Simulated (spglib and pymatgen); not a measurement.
Space group Pnma (No. 62); a = 6.051 Å, b = 8.468 Å, c = 5.857 Å, α = 90.00°, β = 90.00°, γ = 90.00°

```csv
atom,site,symmetry,x,y,z
La,4c,.m.,0.0479,0.2500,0.9851
Tm,4b,-1,0.0000,0.0000,0.5000
O,8d,1,0.1952,0.5663,0.1935
O,4c,.m.,0.4455,0.2500,0.1244
```

**Question.** List all atoms of the conventional cell.

**Answer.** 20 atoms, in fractional coordinates:

| atom | x | y | z |
|---|---|---|---|
| La | 0.0479 | 0.2500 | 0.9851 |
| La | 0.4521 | 0.7500 | 0.4851 |
| La | 0.5479 | 0.2500 | 0.5149 |
| La | 0.9521 | 0.7500 | 0.0149 |
| Tm | 0.0000 | 0.0000 | 0.5000 |
| Tm | 0.0000 | 0.5000 | 0.5000 |
| Tm | 0.5000 | 0.0000 | 0.0000 |
| Tm | 0.5000 | 0.5000 | 0.0000 |
| O | 0.1952 | 0.5663 | 0.1935 |
| O | 0.1952 | 0.9337 | 0.1935 |
| O | 0.3048 | 0.0663 | 0.6935 |
| O | 0.3048 | 0.4337 | 0.6935 |
| O | 0.6952 | 0.5663 | 0.3065 |
| O | 0.6952 | 0.9337 | 0.3065 |
| O | 0.8048 | 0.0663 | 0.8065 |
| O | 0.8048 | 0.4337 | 0.8065 |
| O | 0.0545 | 0.7500 | 0.6244 |
| O | 0.4455 | 0.2500 | 0.1244 |
| O | 0.5545 | 0.7500 | 0.8756 |
| O | 0.9455 | 0.2500 | 0.3756 |

Structure: Materials Project mp-13374, relaxed with DFT. Worked out with spglib and pymatgen to 0.01 Å.
